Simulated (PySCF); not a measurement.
Gas-phase reaction: Cs2F2 → 2 CsF

Energies from PySCF, thermal terms from the rigid-rotor harmonic-oscillator model, ideal gas at 1 bar. Table values come from the NASA 1993 polynomials. † marks an energy on the PBE0/def2-TZVP geometry and frequencies; other levels use their own. CCSD(T) freezes the core. All species are closed-shell singlets. Cs: scalar-relativistic def2 core potential, no spin-orbit coupling. CCSD(T) isn't extrapolated to the basis-set limit. The table's entry may be an old estimate for Cs2F2, CsF (not checked at source).

CCSD(T)/def2-SVP† gives ΔH°(298 K) = 216.9 kJ.

Task: What does PBE0/def2-TZVP give, and where does the table lie?

Result: PBE0/def2-TZVP: 168.4 kJ. Table: 177.2 kJ.
